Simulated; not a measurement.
Stretching the C1–H3 bond in C2H2 (SMILES [C]=C) (multiplicity 1 held, fragments rigid). Energies count from the point at 1.087 Å.
Geometry at that point (charge 0, multiplicity 1):
| atom | x (Å) | y (Å) | z (Å) |
|---|---|---|---|
| C | -0.4346 | 0.0654 | 0.1788 |
| C | 0.7478 | -0.1125 | -0.3076 |
| H | -0.6015 | 0.7928 | 0.9696 |
| H | -1.2774 | -0.5101 | -0.1966 |

Signs of static correlation in cc-pVTZ, from runs.

```tsv
R (Å)	T1 of restricted CCSD	⟨S²⟩ of UHF	largest double amplitude of restricted CCSD
0.870	0.017	0.164	0.105
0.979	0.017	0.160	0.104
1.087	0.017	0.157	0.104
1.196	0.017	0.157	0.103
1.305	0.018	0.161	0.103
1.468	0.019	0.186	0.103
1.631	0.021	0.425	0.102
1.903	0.027	0.968	0.163
2.175	0.038	1.197	0.307
2.501	___	1.304	___
2.936	0.076	1.350	0.631
3.480	0.087	1.364	0.757
```

Problem. Fill in the missing entries.

Solution. 
- 2.501, T1 of restricted CCSD: 0.056
- 2.501, largest double amplitude of restricted CCSD: 0.464

Doubts at one or more of the structures used: a restricted determinant that unrestricted orbitals would lower (R-CCSD(T)/cc-pVTZ); other coupled-cluster roots lie near (R-CCSD(T)/cc-pVTZ); T1 above 0.05 (R-CCSD(T)/cc-pVTZ, U-CCSD(T)/cc-pVTZ); a spin-contaminated determinant (U-CCSD(T)/cc-pVTZ); the program's own flag: large difference (U-CCSD(T)/cc-pVTZ).
